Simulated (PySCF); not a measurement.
H4O4Zr (SMILES [OH][Zr]([OH])([OH])[OH]), singlet, at a GFN2-xTB geometry (such geometries of metal compounds can be far from the true shape) (core potentials on Zr); DF-M06/def2-SVP (PySCF).

Input for PySCF:
```python
from pyscf import gto, scf, dft

mol = gto.Mole()
mol.atom = '''
    Zr   -0.00000000   -0.00000000    0.00000000
    O     1.49781484   -0.63284109   -0.96548541
    H     2.39183933   -0.49139862   -0.62499153
    O     0.63401573    0.49374622    1.71182298
    H     0.34326128    1.32148020    2.11868926
    O    -0.84944259    1.52865003   -0.71956625
    H    -1.70113362    1.44569663   -1.17008037
    O    -1.28238799   -1.38955517   -0.02677132
    H    -1.03396699   -2.27577821   -0.32361737
'''
mol.basis = 'def2-svp'
mol.ecp = {'Zr': 'def2-svp'}
mol.verbose = 4
mol.build()

mf = dft.RKS(mol)
mf.xc = 'm06'
mf.grids.becke_scheme = dft.gen_grid.stratmann
mf = mf.density_fit(auxbasis='def2-universal-jkfit')
mf.kernel()
```

Output, abridged:

```
PySCF version 2.14.0

[INPUT] verbose = 4
[INPUT] num. atoms = 9
[INPUT] num. electrons = 48
[INPUT] charge = 0
[INPUT] spin (= nelec alpha-beta = 2S) = 0
[INPUT] symmetry False subgroup None
[INPUT] Mole.unit = angstrom
[INPUT] Symbol           X                Y                Z      unit          X                Y                Z       unit  Magmom
[INPUT]  1 Zr     0.000000000000   0.000000000000   0.000000000000 AA    0.000000000000   0.000000000000   0.000000000000 Bohr   0.0
[INPUT]  2 O      1.497814840000  -0.632841090000  -0.965485410000 AA    2.830459832909  -1.195896340471  -1.824503002163 Bohr   0.0
[INPUT]  3 H      2.391839330000  -0.491398620000  -0.624991530000 AA    4.519921267663  -0.928608809789  -1.181062821873 Bohr   0.0
[INPUT]  4 O      0.634015730000   0.493746220000   1.711822980000 AA    1.198116088366   0.933045130839   3.234876605937 Bohr   0.0
[INPUT]  5 H      0.343261280000   1.321480200000   2.118689260000 AA    0.648669808368   2.497235657035   4.003742444457 Bohr   0.0
[INPUT]  6 O     -0.849442590000   1.528650030000  -0.719566250000 AA   -1.605213853641   2.888729897008  -1.359783140980 Bohr   0.0
[INPUT]  7 H     -1.701133620000   1.445696630000  -1.170080370000 AA   -3.214676643090   2.731970689907  -2.211131443030 Bohr   0.0
[INPUT]  8 O     -1.282387990000  -1.389555170000  -0.026771320000 AA   -2.423362086531  -2.625878706273  -0.050590462793 Bohr   0.0
[INPUT]  9 H     -1.033966990000  -2.275778210000  -0.323617370000 AA   -1.953914432941  -4.300597537153  -0.611548198452 Bohr   0.0

nuclear repulsion = 216.032094559382
number of shells = 47
number of NR pGTOs = 181
number of NR cGTOs = 107
basis = def2-svp
ecp = {'Zr': 'def2-svp'}

******** <class 'pyscf.df.df_jk.DFRKS'> ********
method = DFRKS
initial guess = minao
damping factor = 0
level_shift factor = 0
DIIS = <class 'pyscf.scf.diis.CDIIS'>
diis_start_cycle = 1
diis_space = 8
diis_damp = 0
SCF conv_tol = 1e-09
SCF conv_tol_grad = None
SCF max_cycles = 50
direct_scf = False
XC library pyscf.dft.libxc version 7.1.2
    S. Lehtola, C. Steigemann, M. J. T. Oliveira, and M. A. L. Marques,  SoftwareX 7, 1–5 (2018)
XC functionals = m06
    Y. Zhao and D. G. Truhlar,  Theor. Chem. Acc. 120, 215 (2008)
    Y. Zhao and D. G. Truhlar,  Theor. Chem. Acc. 120, 215 (2008)
radial grids:
    Treutler-Ahlrichs [JCP 102, 346 (1995); DOI:10.1063/1.469408] (M4) radial grids

becke partition: Stratmann, Scuseria, Frisch. CPL, 257, 213 (1996); DOI:10.1016/0009-2614(96)00600-8
pruning grids: <function nwchem_prune>
grids dens level: 3
symmetrized grids: False
atomic radii adjust function: <function treutler_atomic_radii_adjust>
small_rho_cutoff = 0
Set gradient conv threshold to 3.16228e-05
Initial guess from minao.
tot grids = 117952
******** <class 'pyscf.df.df.DF'> ********
auxbasis = def2-universal-jkfit
init E= -344.099507437346
  HOMO = -0.660928412673224  LUMO = -0.415115174665264  gap/eV = 6.68892
cycle= 1 E= -349.727897787823  delta_E= -5.63  |g|= 1.46  |ddm|= 4.51
  HOMO = -0.127971222429405  LUMO = -0.0179771356946397  gap/eV = 2.99309
cycle= 2 E= -349.510739984206  delta_E= 0.217  |g|= 1.85  |ddm|=  3.1
  HOMO = -0.334255446407156  LUMO = -0.029432624205576  gap/eV = 8.29465
cycle= 3 E= -350.16196064382  delta_E= -0.651  |g|= 0.307  |ddm|= 1.78
  HOMO = -0.327906129760317  LUMO = -0.0310768079350368  gap/eV = 8.07714
cycle= 4 E= -350.182249864047  delta_E= -0.0203  |g|= 0.053  |ddm|= 0.343
  HOMO = -0.322352096463081  LUMO = -0.0289335308117273  gap/eV = 7.98433
cycle= 5 E= -350.183013515484  delta_E= -0.000764  |g|= 0.00258  |ddm|= 0.0618
  HOMO = -0.322809228476443  LUMO = -0.0292617755236542  gap/eV = 7.98783
cycle= 6 E= -350.183015455362  delta_E= -1.94e-06  |g|= 0.000369  |ddm|= 0.00424
  HOMO = -0.32281769936309  LUMO = -0.0292939822681042  gap/eV = 7.98719
cycle= 7 E= -350.183015485637  delta_E= -3.03e-08  |g|= 7.63e-05  |ddm|= 0.000351
  HOMO = -0.322818446340132  LUMO = -0.0292969174072937  gap/eV = 7.98713
cycle= 8 E= -350.183015485888  delta_E= -2.5e-10  |g|= 7.58e-05  |ddm|= 0.000111
  HOMO = -0.322821019319406  LUMO = -0.0292968532542588  gap/eV = 7.98720
cycle= 9 E= -350.183015486975  delta_E= -1.09e-09  |g|= 1.22e-05  |ddm|= 5.53e-05
  HOMO = -0.322821036385169  LUMO = -0.0292964902706032  gap/eV = 7.98721
cycle= 10 E= -350.183015487006  delta_E= -3.12e-11  |g|= 1.2e-06  |ddm|= 1.19e-05
  HOMO = -0.322820719897338  LUMO = -0.0292964994249729  gap/eV = 7.98720
Extra cycle  E= -350.183015487008  delta_E= -1.82e-12  |g|= 1.88e-06  |ddm|= 2.19e-06
converged SCF energy = -350.183015487008
```
